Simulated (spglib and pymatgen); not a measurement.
Yb2InCu2 in P4/mbm

```cif
data_Cu4In2Yb4
_chemical_formula_sum 'Yb4 In2 Cu4'
_space_group_name_H-M_alt 'P4/mbm'
_space_group_IT_number 127
_space_group_name_Hall '-P 4 2ab'
_cell_length_a 7.51486
_cell_length_b 7.51486
_cell_length_c 3.73790
_cell_angle_alpha 90.000
_cell_angle_beta 90.000
_cell_angle_gamma 90.000
loop_
_atom_site_label
_atom_site_type_symbol
_atom_site_symmetry_multiplicity
_atom_site_Wyckoff_symbol
_atom_site_fract_x
_atom_site_fract_y
_atom_site_fract_z
_atom_site_occupancy
Yb1 Yb 4 h 0.17691 0.32309 0.50000 1
In1 In 2 a 0.00000 0.00000 0.00000 1
Cu1 Cu 4 g 0.38300 0.11700 0.00000 1
```

### Question
What layers does a cut along (101) meet, and what is the surface unit cell?

### Answer
Surface mesh 7.515 Å × 8.393 Å, angle 90.0°, area 63.07 Å². The stacking repeats (up to a lateral shift) every 3.347 Å. Layers (atoms within 0.1 Å grouped), per mesh:

```
layer  height (Å)  atoms  gap to next (Å)
-----  ----------  -----  ---------------
1            0.00     Yb             0.20
2            0.20     Cu             0.39
3            0.59     In             0.39
4            0.98     Cu             0.20
5            1.18     Yb             0.49
6            1.67     Yb             0.20
7            1.87     Cu             0.39
8            2.27     In             0.39
9            2.66     Cu             0.20
10           2.86     Yb             0.49
```

Structure: Materials Project mp-21500, relaxed with DFT. (spglib and pymatgen; tolerance 0.01 Å.)
